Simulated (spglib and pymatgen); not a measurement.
**LaPrAl6 structure problem**

An unreduced description of a crystal follows.

```
LaPrAl6
1.0
    3.31603     5.74352     0.00000
   -3.31603     5.74352     4.61590
    9.94808    -5.74352    -4.61590
Al La Pr
6 1 1
Direct
  0.13110   0.39090   0.98420
  0.71957   0.39090   0.98420
  0.08395   0.66448   0.75777
  0.49314   0.66448   0.75777
  0.49314   0.25528   0.34858
  0.71957   0.80243   0.39573
  0.19008   0.86141   0.45471
  0.02341   0.19475   0.28804
```

### Question
Reduce this cell to its standard setting and name the space group.

### Answer
Hexagonal, point group -6m2, Pearson symbol hP8; the primitive cell holds 8 atoms. Sites, in one of the equivalent choices of origin:

Space group P-6m2 (No. 187); a = 6.632 Å, b = 6.632 Å, c = 4.616 Å, α = 90.00°, β = 90.00°, γ = 120.00°

```csv
atom,site,symmetry,x,y,z
La,1f,-6m2,0.6667,0.3333,0.5000
Pr,1c,-6m2,0.3333,0.6667,0.0000
Al,3k,mm2,0.1372,0.2744,0.5000
Al,3j,mm2,0.2728,0.1364,0.0000
```

Coordinates from mp-1222789 of the Materials Project (computed, not measured). Worked out with spglib and pymatgen to 0.01 Å.
